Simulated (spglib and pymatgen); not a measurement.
# Cs(WCl3)3: one structure

```cif
data_Cl18Cs2W6
_chemical_formula_sum 'Cs2 W6 Cl18'
_space_group_name_H-M_alt 'P-3'
_space_group_IT_number 147
_space_group_name_Hall '-P 3'
_cell_length_a 9.60182
_cell_length_b 9.60182
_cell_length_c 8.53847
_cell_angle_alpha 90.000
_cell_angle_beta 90.000
_cell_angle_gamma 120.000
loop_
_atom_site_label
_atom_site_type_symbol
_atom_site_symmetry_multiplicity
_atom_site_Wyckoff_symbol
_atom_site_fract_x
_atom_site_fract_y
_atom_site_fract_z
_atom_site_occupancy
Cs1 Cs 2 d 0.66667 0.33333 0.41634 1
W1 W 6 g 0.16802 0.19298 0.12879 1
Cl1 Cl 6 g 0.05193 0.64103 0.30188 1
Cl2 Cl 6 g 0.16209 0.41251 0.00106 1
Cl3 Cl 6 g 0.21264 0.02747 0.31184 1
```

### Question
List the strongest reflections for Cu Kα radiation (λ = 1.54184 Å).

### Answer
Simulated powder pattern, Cu Kα, λ = 1.54184 Å (kinematic, ideal powder, no thermal factors, no anomalous dispersion; the 30 strongest lines at most, above 1 %, up to 2θ = 90°):

| 2θ (°) | d (Å) | I/Imax (%) | hkl |
|---|---|---|---|
| 10.36 | 8.538 | 35 | (0001) |
| 10.64 | 8.315 | 100 | (1 0 -1 0) |
| 14.87 | 5.957 | 73 | (1 0 -1 1)+(0 1 -1 1) |
| 21.23 | 4.185 | 18 | (2 -1 -1 1)+(1 1 -2 1) |
| 21.37 | 4.158 | 5.2 | (2 0 -2 0) |
| 23.42 | 3.798 | 7.5 | (1 0 -1 2)+(0 1 -1 2) |
| 23.80 | 3.738 | 5.8 | (2 0 -2 1)+(0 2 -2 1) |
| 27.97 | 3.190 | 8.6 | (1 1 -2 2)+(2 -1 -1 2) |
| 28.40 | 3.143 | 18 | (1 2 -3 0)+(2 1 -3 0) |
| 30.30 | 2.949 | 9.3 | (3 -2 -1 1)+(1 2 -3 1) |
| 33.27 | 2.693 | 10 | (0 1 -1 3)+(1 0 -1 3) |
| 34.01 | 2.636 | 13 | (3 0 -3 1)+(0 3 -3 1) |
| 35.47 | 2.531 | 60 | (1 2 -3 2)+(3 -1 -2 2) |
| 38.98 | 2.311 | 11 | (4 -2 -2 1)+(2 2 -4 1) |
| 39.06 | 2.306 | 7.4 | (1 3 -4 0)+(3 1 -4 0) |
| 40.52 | 2.226 | 9.8 | (4 -1 -3 1)+(1 3 -4 1) |
| 42.87 | 2.110 | 17 | (2 1 -3 3)+(1 2 -3 3) |
| 43.24 | 2.092 | 21 | (2 2 -4 2)+(4 -2 -2 2) |
| 43.78 | 2.068 | 8.7 | (1 0 -1 4)+(0 1 -1 4) |
| 44.66 | 2.029 | 12 | (1 3 -4 2)+(4 -1 -3 2) |
| 49.69 | 1.835 | 6.8 | (2 2 -4 3)+(4 -2 -2 3) |
| 50.28 | 1.815 | 11 | (4 1 -5 0)+(1 4 -5 0) |
| 50.97 | 1.792 | 7.9 | (1 3 -4 3)+(4 -1 -3 3) |
| 51.77 | 1.766 | 11 | (3 -2 -1 4)+(3 -1 -2 4) |
| 55.23 | 1.663 | 5.0 | (5 0 -5 0) |
| 61.83 | 1.501 | 5.8 | (3 -1 -2 5)+(3 -2 -1 5) |
| 62.15 | 1.493 | 5.6 | (5 1 -6 0)+(1 5 -6 0) |
| 63.20 | 1.471 | 5.7 | (5 1 -6 1)+(6 -5 -1 1) |
| 67.29 | 1.392 | 4.7 | (4 -2 -2 5)+(2 2 -4 5) |
| 72.62 | 1.302 | 5.8 | (7 -3 -4 2)+(4 3 -7 2) |

The structure is the DFT-relaxed one (GGA, GGA+U or r2SCAN) of Materials Project entry mp-568039. (spglib and pymatgen; tolerance 0.01 Å.)
